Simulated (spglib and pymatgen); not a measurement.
A powder of Rb3ZnH5 is tetragonal.

Simulated powder pattern, Cu Kα1, λ = 1.54056 Å (kinematic, ideal powder, no thermal factors, no anomalous dispersion; the 18 strongest lines at most, above 1 %, up to 2θ = 90°):

| 2θ (°) | I/Imax (%) |
|---|---|
| 26.52 | 43 |
| 27.42 | 100 |
| 30.78 | 28 |
| 32.25 | 24 |
| 34.48 | 24 |
| 45.18 | 19 |
| 46.88 | 9.0 |
| 48.44 | 14 |
| 48.98 | 9.7 |
| 51.85 | 7.1 |
| 52.10 | 7.4 |
| 52.70 | 16 |
| 53.63 | 9.8 |
| 54.61 | 7.2 |
| 61.74 | 8.7 |
| 63.12 | 6.0 |
| 78.84 | 8.5 |
| 80.50 | 6.1 |

Index the lines and give the lattice centring and cell parameters.

Centring I, a = 7.845 Å, b = 7.845 Å, c = 11.610 Å, α = 90.00°, β = 90.00°, γ = 90.00°. Lines: 26.52° (211), 27.42° (202), 30.78° (004), 32.25° (220), 34.48° (213), 45.18° (224), 46.88° (215), 48.44° (411), 48.98° (402), 51.85° (332), 52.10° (420), 52.70° (206), 53.63° (413), 54.61° (422), 61.74° (424), 63.12° (415), 78.84° (622), 80.50° (604). The structure behind the pattern has space group I4/mcm (No. 140); the lines alone need not fix it.

The structure is the DFT-relaxed one (GGA, GGA+U or r2SCAN) of Materials Project entry mp-643651. By spglib and pymatgen, symprec 0.01 Å.
